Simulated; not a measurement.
One thermal frame of MgSe (rock salt), cell Mg32Se32, started from the crystal [in the run: it stayed crystalline; mean temperature 1522 K (target 1440 K); density 3.67 g/cm³, volume +15 % from the start crystal's; mean pressure 0.5 GPa against a target of 0], 1440 K, computed (plane waves, PAW) at several levels on the same positions and k-sampling (Γ only); no spin polarisation or spin-orbit coupling.

The frame comes from MD with PBE, large-core Se. The base level is PBE, large-core Se (cutoff 420 eV), whose static pressure on this k-sampling is -0.2 GPa. On the run's last frame a denser k-mesh moved the forces by 0.029 eV/Å rms, the static pressure by -0.18 GPa and the free energy by -18 meV/atom, which is about how far such values are converged. That check is the base level's. Differences between levels on one k-sampling err less than the absolute values. Cutoffs of the other levels: 500 eV for r2SCAN, the files' default (420 eV for most) otherwise. Volume per atom 23.37 Å³.

```
level               static pressure less the base's (GPa)  rms force change from the base (eV/Å)  gap at the supercell's Γ (eV)            cost
------------------  -------------------------------------  -------------------------------------  -----------------------------  --------------
PBE, large-core Se                                      0                                      0                           1.16          (base)
r2SCAN                                                [?]                                    [?]                            [?]  (not compared)
```

Q: Fill in the missing entries.

A: 
- r2SCAN, static pressure less the base's (GPa): -1.2
- r2SCAN, rms force change from the base (eV/Å): 0.07
- r2SCAN, gap at the supercell's Γ (eV): 1.81

The program is an electronic-structure code.
